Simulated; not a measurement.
C2H5NO, SMILES `[H]/N=C/CO` (N–C–C–O torsion 0°, C–C–O–H torsion 0°) (charge 0, multiplicity 1).

Computed with LC-ωPBE/cc-pVTZ // B3LYP-D3(BJ)/def2-TZVP.

Input for the program:
```yaml
crystal:
  periodic: [false, false, false]
  atoms:
    - { symbol: N, position_ang: [0.674974, 1.282749, -0.369153] }
    - { symbol: C, position_ang: [0.653399, 0.023952, -0.486968] }
    - { symbol: C, position_ang: [-0.526303, -0.740188, 0.034046] }
    - { symbol: O, position_ang: [-1.494409, 0.091747, 0.611259] }
    - { symbol: H, position_ang: [1.516683, 1.704638, -0.754069] }
    - { symbol: H, position_ang: [1.449171, -0.566773, -0.952254] }
    - { symbol: H, position_ang: [-0.958339, -1.31679, -0.796804] }
    - { symbol: H, position_ang: [-0.164237, -1.4769, 0.765886] }
    - { symbol: H, position_ang: [-1.150946, 0.997562, 0.529603] }
basis:
  gaussian: { orbitals: cc-pVTZ }
hamiltonian:
  xc: lc_wpbe
```

Output:

```
Functional definition: LC-wPBE
970 factors; their error is unknown
300 factors; integrals over basis functions are off by at most 2.0e-5 eV
mean field evaluation 1: about -5685.6921 eV, gradient 5.2e1 eV
mean field evaluation 2: about -5686.1446 eV, gradient 5.1e1 eV
mean field evaluation 4: about -5690.3720 eV, gradient 2.1e0 eV
mean field evaluation 8: about -5690.3861 eV, gradient 6.4e-2 eV
mean field evaluation 16: about -5690.3616 eV, gradient 2.0e-5 eV
mean field -5690.36162231 eV, -209.1169325544 hartree, gradient 2.1e-5 eV, S^2 0.000000; 0 other end points of the search recorded, 0 dependent functions left out
reference -5690.36162232 eV, -209.1169325546 hartree; 16, 16 occupied and 174, 174 virtual orbitals, 970 factors
Total energy: -5690.36162232 eV, -209.1169325546 hartree
```
